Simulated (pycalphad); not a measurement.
Source of the numbers: pycalphad with the COST 507 light-alloy database (1999); pressure 1 atm. The data set is of 1999 and partly superseded. Amounts are mole fractions of atoms.

### Question
Give the equilibrium state of Ta-0.64Al (at.%) at 750 K.

### Answer
```
T = 750.00 K, P = 101325 Pa, N = 1 mol of atoms
G = -37742 J/mol, H = 11443 J/mol, S = 65.58 J/(mol K)  (SER reference)
chemical potentials (J/mol): Ta -37334, Al -101081
phase             fraction      x(Ta)      x(Al)
BCC_A2              0.9937     0.9953     0.0047
SIGMA               0.0063     0.7333     0.2667
```

Database names, with the compositions (at.%) that they take in these runs: SIGMA: Ta 73 Al 27. BCC_A2 is bcc.
